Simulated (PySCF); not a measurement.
Gas-phase reaction: 6 SiH2Cl ⇌ 2 H3SiSiCl3 + Si2H6

Method: PySCF energies plus ideal-gas RRHO corrections (1 bar). † marks an energy on the PBE0/def2-TZVP geometry and frequencies; other levels use their own. CCSD(T) freezes the core. 6-31G* has spherical d functions here. Open shells (unrestricted): SiH2Cl (multiplicity 2); the rest are closed-shell singlets. SiH2Cl, H3SiSiCl3: computed as isolated molecules; such fragments, hydroxides, amides, oligomers or adducts are transient or little studied in the gas. CCSD(T) isn't extrapolated to the basis-set limit. The harmonic model lacks anharmonicity and excited electronic states, which grow with temperature; levels with a mode under 35 cm⁻¹ are left out. Internal rotation in H3SiSiCl3, Si2H6 is treated as a harmonic vibration of one conformer, which makes the entropy rough.

| level | ΔE electronic, kJ | ΔH°(298 K), kJ | ΔS°(298 K), J/K | ΔG°(1600 K), kJ |
|---|---|---|---|---|
| BLYP/def2-TZVP† | -881 | -856 | -546 | -38 |
| CCSD(T)/def2-SVP† | -969 | -943 | -546 | -125 |
| HF/6-31G* | -728 | -702 | -560 | 140 |
| M06-2X/def2-TZVP† | -956 | -930 | -546 | -112 |
| PBE/def2-TZVP† | -946 | -921 | -546 | -103 |
| r2SCAN/def2-TZVP† | -942 | -916 | -546 | -99 |
ΔH° is lowest at CCSD(T)/def2-SVP† and highest at HF/6-31G*. No reference value is set beside these.
